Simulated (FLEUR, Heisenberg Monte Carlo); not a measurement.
# Anisotropy, exchange couplings, spiral energies and Dzyaloshinskii–Moriya interaction of 1 ML Fe on Os(0001), fcc site, 1 substrate layers with FLEUR, part 2 of 2

Aim: the anisotropy, exchange couplings, spiral energies and Dzyaloshinskii–Moriya interaction of 1 ML Fe on Os(0001), fcc site, 1 substrate layers from single passes in the potential of one collinear state.

FLEUR MaX-R8.1; LDA (VWN); all-electron FLAPW film, Dirac cores, scalar-relativistic bands.

So far, mean field temperature of kept pairs (K): step 7 (finite temperature) 524.

## (11) Another try

An input with a fault is tried, to see how the program answers.

inp.xml reads:

```
<?xml version="1.0" encoding="UTF-8" standalone="no"?>
<fleurInput fleurInputVersion="0.39">
   <comment>
      FeOs
   </comment>
   <calculationSetup>
      <cutoffs Kmax="4.32" Gmax="13.0" GmaxXC="13.0" numbands="0"/>
      <scfLoop itmax="50" minDistance="0.00002" maxIterBroyd="15" imix="Anderson" alpha="0.03" precondParam="0.0" spinf="2.0" sdNocoIR="T"/>
      <coreElectrons ctail="T" frcor="F" kcrel="0" coretail_lmax="0"/>
      <xcFunctional name="vwn" relativisticCorrections="F"/>
      <magnetism jspins="2"/>
      <soc l_soc="F" theta="0.0" phi="0.0" spav="F"/>
      <expertModes spex="0" secvar="F"/>
      <geometryOptimization l_f="F" forcealpha="1.0" forcemix="BFGS" epsdisp="0.00001" epsforce="0.00001"/>
      <ldaU l_linMix="F" mixParam="0.05" spinf="1.0"/>
   </calculationSetup>
   <cell>
      <bzIntegration valenceElectrons="30.0" mode="hist" fermiSmearingEnergy="0.14699729">
         <kPointListSelection listName="default-1"/>
         <xi:include xmlns:xi="http://www.w3.org/2001/XInclude" href="kpts.xml"> </xi:include>
      </bzIntegration>
      <xi:include xmlns:xi="http://www.w3.org/2001/XInclude" href="sym.xml"> </xi:include>
      <filmLattice scale="1.0" dVac="9.49" dTilda="11.99">
         <bravaisMatrixFilm>
            <row-1>    5.1667001356448914     0.0000000143052268</row-1>
            <row-2>   -2.5833500802096001     4.4744935640505812</row-2>
         </bravaisMatrixFilm>
         <vacuumEnergyParameters vacuum="1" spinUp="-.25" spinDown="-.25"/>
         <vacuumEnergyParameters vacuum="2" spinUp="-.25" spinDown="-.25"/>
      </filmLattice>
   </cell>
   <atomSpecies>
      <species name="Osmium (Os)" element="Os" atomicNumber="76">
         <mtSphere radius="2.36" gridPoints="781" logIncrement="0.017"/>
         <atomicCutoffs lmax="8" lnonsphr="6"/>
         <electronConfig flipSpins="F">
            <coreConfig>(1s1/2) (2s1/2) (2p1/2) (2p3/2) (3s1/2) (3p1/2) (3p3/2) (4s1/2) (3d3/2) (3d5/2) (4p1/2) (4p3/2) (5s1/2) (4d3/2) (4d5/2) (4f5/2) (4f7/2)</coreConfig>
            <valenceConfig>(5p1/2) (5p3/2) (6s1/2) (5d3/2) (5d5/2)</valenceConfig>
            <stateOccupation state="(5d3/2)" spinUp="1.200000" spinDown="1.200000"/>
            <stateOccupation state="(5d5/2)" spinUp="1.800000" spinDown="1.800000"/>
         </electronConfig>
         <energyParameters s="6" p="6" d="5" f="5"/>
         <lo type="SCLO" l="1" n="5" eDeriv="0"/>
      </species>
      <species name="Iron (Fe) 2.800" element="Fe" atomicNumber="26">
         <mtSphere radius="2.36" gridPoints="781" logIncrement="0.016"/>
         <atomicCutoffs lmax="8" lnonsphr="6"/>
         <electronConfig flipSpins="F">
            <coreConfig>(1s1/2) (2s1/2) (2p1/2) (2p3/2)</coreConfig>
            <valenceConfig>(3s1/2) (3p1/2) (3p3/2) (4s1/2) (3d3/2) (3d5/2)</valenceConfig>
            <stateOccupation state="(3d3/2)" spinUp="1.4" spinDown="1.0"/>
            <stateOccupation state="(3d5/2)" spinUp="3.0" spinDown="0.6"/>
         </electronConfig>
         <energyParameters s="4" p="4" d="3" f="4"/>
         <lo type="SCLO" l="0" n="3" eDeriv="0"/>
         <lo type="SCLO" l="1" n="3" eDeriv="0"/>
      </species>
   </atomSpecies>
   <atomGroups>
      <atomGroup species="Osmium (Os)">
         <filmPos label="                   1">.0000000000 .0000000000 -1.9841285849</filmPos>
         <force calculate="T" relaxXYZ="TTT"/>
      </atomGroup>
      <atomGroup species="Iron (Fe) 2.800">
         <filmPos label="                   2">-1.000/3.000 1.000/3.000 1.9841285849</filmPos>
         <force calculate="T" relaxXYZ="TTT"/>
      </atomGroup>
   </atomGroups>
   <output dos="F" band="F" slice="F">
      <bandDOS minEnergy="-.5*Htr" maxEnergy="0.5*Htr" sigma="0.015" storeEVData="T"/>
      <plotting iplot="0" polar="F">
         <plot TwoD="T" vec1="  1.0  0.0  0.0" vec2="  0.0  1.0  0.0" vec3="  0.0  0.0  1.0" zero="  0.0  0.0 -0.5" file="plot"/>
      </plotting>
      <moessbauerParams electricFieldGradient="F" isomerShift="F" coreHyperfine="F" valenceHyperfine="F"/>
   </output>
</fleurInput>
```

crystal.txt reads:

```
FeOs
&input film=T cartesian=F /
2.73409996739  0.00000000757  0.00000000000
-1.36704999025  2.36780002446  0.00000000000
0.00000000000  0.00000000000  1.00000000000
1.8897261246
1.0 1.0 1.0

2
76 0.00000000000  0.00000000000  -1.98412858494
26 0.66666666667  0.33333333333  1.98412858494 : 2.800

&kpt div1=14 div2=14 div3=1 gamma=T /
```

Launch:

```
> OMP_NUM_THREADS=1 inpgen -f crystal.txt > inpgen.log  # inp.xml is then edited as shown
> OMP_NUM_THREADS=1 mpirun -n 4 fleur_MPI > fleur.log
```

It took 37 s on 4 MPI ranks of Intel Xeon Platinum 8488C (Sapphire Rapids), shared host; peak memory 0.33 GiB; 2.4 min of CPU time.

The run converged, but its input is faulty, so its numbers are not to be trusted.

The fault in the input: a smearing of electronvolts.

The two runs compared:

| quantity | this run | first run | difference |
| --- | --- | --- | --- |
| largest moment (μB) | 0 | 2.4724 | -2.47 |
| magnetization (μB) | 0 | 2.2428 | -2.24 |
| free energy (eV) | -504620.56 | -504571.67 | -48.9 |

The two runs differ clearly in the largest moment: 0 μB against 2.47 μB.

So wide a smearing fills both spins alike and melts the moments; a tenth of an eV or less is usual.

## (12) Results

```
reference state, unstable against spirals                       : ferromagnetic, with opposed induced moments
largest sphere moment                                           : 2.47 μB
easy direction of those tried                                   : the plane normal to z
energy along x less z, force theorem                            : -9.23 meV a primitive cell
J, nearest shell (E = −Σ J e·e, ordered pairs)                  : -15.5 meV
ordering temperature, mean field                                : 524 K
heat-capacity peak in Monte Carlo, interpolated                 : 256 K
lowest spiral on the path                                       : (0.389, 0.222, 0), -130 meV a magnetic atom
largest chiral energy (length of the three axes' vector)        : 16.8 meV a cell
chiral energy over |q| at the smallest q, (0.383, 0.221, 0) 1/Å : 38.0 meV Å a cell, for the axis (0.5, -0.87, 0)
```

By the force theorem the moments prefer the plane normal to z, with no direction in it resolved; shape anisotropy is not in it, and in a film it favours the plane. The difference for the second direction goes from -7.9 meV (mesh 11×11×1, 78 states, 2 min of CPU time) to -9.2 meV (mesh 27×27×1, 78 states, 11 min), so it is not converged. It belongs to the typed state, which is not the lowest. A rotation at q = (0.333, 0.333, 0) lowers the energy, so by its own couplings the state is not the lowest. The couplings rotate rigid moments in a frozen potential; induced moments turn with the spiral and are folded in. Far couplings hang on the mesh, in metals near ones too. Monte Carlo puts the peak at 0.49 of the mean-field temperature; besides fluctuations, rival orders and the fit of the order to the finite box enter that ratio. On cooling the model does not settle into the pattern of the DFT state; its strongest order lies at q = (0.333, 0.333, 0). Isotropic couplings in two dimensions do not order above 0 K (Mermin–Wagner): the mean-field value is only a scale of the couplings, and the Monte Carlo peak marks a crossover of the finite box. A spiral at (0.389, 0.222, 0) lies 130 meV under the state at q = 0, with another point within 1 meV of it. The force theorem is less sure for large cones, and points off the k mesh carry noise, which the division by sin² enlarges for narrow cones. Rows at the zone's boundary need not be chiral and are not counted. At the smallest wavevector the energy changes sign with q, so one sense of rotation is favoured there. One point gives no true slope, and the favoured sense can change along the path. Signs follow the program's convention and were not checked against another code. At that wavevector the atoms with little moment give -14.73 meV of the -14.55 meV for the rotation axis y; single atoms give up to 14.73 meV, and the mesh was not tested. The state was typed, and no other order was converged beside it, so it need not be the ground state. With one substrate layer the cell is a free-standing, unrelaxed film and no surface; fcc and hcp sites are then the same.

[Logs and program files are shortened in this print: banners, set-up blocks, solver, clock and traceback lines can be left out without a mark of their own.]

[Logs are printed without paths, hosts, clocks, repeated set-up lines and the standing remarks that a program may print on its own settings, such as how far it seeks lower states.]

[Hosts, paths, dates, database ids (printed as entryN), source tags and the programs' standing remarks are cut or masked in the printed files.]

[Where a cell is said to come from a database of computed structures, the database is the Materials Project.]
